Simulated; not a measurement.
Input:

Input for the program:
```yaml
crystal:
  periodic: [false, false, false]
  atoms:
    - {symbol: Zn, position_ang: [-0.00119144, 0.02643681, -0.01894923]}
    - {symbol: F, position_ang: [0.66784104, 1.28324622, -1.04492430]}
    - {symbol: N, position_ang: [-0.54678419, -1.33182992, 1.05925181]}
    - {symbol: H, position_ang: [-1.18670939, -1.98475590, 0.62343225]}
    - {symbol: H, position_ang: [-0.96062740, -1.03475511, 1.93460067]}
basis:
  gaussian:
    orbitals: def2-TZVP
hamiltonian:
  xc: {name: SVWN5}
relax: {f_tol: 0.003, max_steps: 100}
```

**Question.** What final total energy does it print?

**Answer.** -1931.33956 Eh (SVWN5/def2-TZVP). The basis has 122 functions.
